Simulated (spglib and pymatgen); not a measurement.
Total pair distribution g(r) of the ideal crystal, all pairs weighted alike, broadened by a Gaussian of σ = 0.08 Å:

| r (Å) | g(r) |
|---|---|
| 2.3 | 0.00 |
| 2.4 | 0.12 |
| 2.5 | 1.24 |
| 2.6 | 2.90 |
| 2.7 | 1.68 |
| 2.8 | 0.61 |
| 2.9 | 1.49 |
| 3.0 | 3.14 |
| 3.1 | 3.63 |
| 3.2 | 2.10 |
| 3.3 | 1.08 |
| 3.4 | 0.40 |
| 3.5 | 0.82 |
| 3.6 | 1.13 |
| 3.7 | 0.48 |
| 3.8 | 0.37 |
| 3.9 | 0.30 |
| 4.0 | 0.35 |
| 4.1 | 0.47 |
| 4.2 | 0.37 |
| 4.3 | 0.50 |
| 4.4 | 1.26 |
| 4.5 | 1.89 |
| 4.6 | 1.06 |
| 4.7 | 0.38 |
| 4.8 | 0.34 |
| 4.9 | 0.66 |
| 5.0 | 0.69 |
| 5.1 | 1.16 |
| 5.2 | 1.81 |
| 5.3 | 1.17 |
| 5.4 | 1.40 |
| 5.5 | 2.04 |
| 5.6 | 1.68 |
| 5.7 | 1.40 |
| 5.8 | 0.90 |
| 5.9 | 0.45 |
| 6.0 | 0.52 |

Q: Which structure gives this pair distribution?
A) TmMgSn, I4/mmm (No. 139), a = b = 4.3407 Å, c = 15.7224 Å, α = β = γ = 90.00°
B) TmAgSn, P6₃mc (No. 186), a = b = 4.6656 Å, c = 7.3349 Å, α = β = 90.00°, γ = 120.00°
C) TmCoSn, Pnma (No. 62), a = 7.1076 Å, b = 4.4897 Å, c = 7.4351 Å, α = β = γ = 90.00°
D) TmCuSn, P6₃/mmc (No. 194), a = b = 4.4574 Å, c = 7.2786 Å, α = β = 90.00°, γ = 120.00°

A: C, TmCoSn, Pnma (No. 62), a = 7.1076 Å, b = 4.4897 Å, c = 7.4351 Å, α = β = γ = 90.00°

Other candidates: TmCuSn, DFT-relaxed, Materials Project mp-1077167; TmAgSn, DFT-relaxed, Materials Project mp-6917; TmMgSn, DFT-relaxed, Materials Project mp-1072345.

Coordinates from mp-1103069 of the Materials Project (computed, not measured). Analysis: spglib and pymatgen, 0.01 Å.
